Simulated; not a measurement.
Members of the series nitrenes, diatomics and small unsaturated species; each row names its spin state. All species are isolated molecules in the gas phase. One relaxed conformer stands for each flexible species; it need not be the lowest. Strings in code marks are SMILES.

Quantity: adiabatic spin-state energy, in eV. The DFT solution of `[CH+]` and `[BH]` is unstable or spin-contaminated; the geometry comes from it. HF references are unrestricted for open shells and restricted for singlets. The restricted reference of `[BH]`, `[B]Cl`, `[CH+]` and `[SiH+]` is unstable towards unrestricted orbitals.

A: `[B]Cl`: multiplicity 3 minus multiplicity 1
B: `[SiH+]`: multiplicity 3 minus multiplicity 1
C: `[CH+]`: multiplicity 3 minus multiplicity 1
D: `[F][Al]`: multiplicity 3 minus multiplicity 1
E: `[GaH]`: multiplicity 3 minus multiplicity 1
F: `[BH]`: multiplicity 3 minus multiplicity 1

Put the candidates in order of adiabatic spin-state energy, lowest first, for composite: frozen-core CCSD(T) with HF/cc-pV5Z and the correlation energy extrapolated as X^-3 from cc-pVQZ and cc-pV5Z, plus CCSDT(Q) minus CCSD(T) in cc-pVTZ // B3LYP-D3(BJ)/def2-TZVP.

C (1.21 eV), F (1.33 eV), E (2.07 eV), B (2.26 eV), A (2.52 eV), D (3.28 eV)
